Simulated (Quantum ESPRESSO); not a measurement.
## Quadrupole interaction in Cs₂CaH₄

```xyz
7
Lattice="-2.3016 2.3016 7.7539 2.3016 -2.3016 7.7539 2.3016 2.3016 -7.7539" Properties=species:S:1:pos:R:3 pbc="T T T"
Cs     0.0000     0.0000    10.0500
Cs     0.0000     0.0000     5.4578
Ca     0.0000     0.0000     0.0000
H      0.0000     0.0000    13.2046
H      0.0000     0.0000     2.3032
H      2.3016     0.0000     0.0000
H      0.0000     2.3016     0.0000
```
Geometry: a computed entry of the Materials Project; it was not checked against measured cells. It is Cs2CaH4 in I4/mmm; whether this form has been observed was not checked. Stability against distortions was not tested.

Computed: field gradients by PBE PAW (JTH datasets; density from pw.x of a modified build of Quantum ESPRESSO, gradients reconstructed from it by a script), 30 Ha, k-mesh 7×7×7 through Γ.

```tsv
site	site symmetry	Vzz (a.u.)	η_Q	∣C_Q∣ (MHz)
Cs (atoms 1, 2)	4mm	-0.034	0.00	0.027 (¹³³Cs)
Ca (atom 3)	4/mmm	-0.109	0.00	1.04 (⁴³Ca)
H1 (atoms 4, 5)	4mm	under 0.02	–	under 0.013 (²H)
H2 (atoms 6, 7)	mmm	0.036	0.01	0.024 (²H)
```

Quadrupole moments taken as inputs (sizes, barn, from the tables of PySCF and pymatgen): ¹³³Cs 0.00343, ⁴³Ca 0.0408, ²H 0.00286.

Convention: |Vzz| is the largest principal value, η_Q = (Vxx − Vyy)/Vzz, |C_Q| = |eQVzz/h|. Cores are frozen. Against all-electron runs on small test molecules, this scheme's |Vzz| missed by −3 to +1 % on H. Cs, Ca had no test against all-electron runs. Spin–orbit coupling is left out, a limit on Cs.
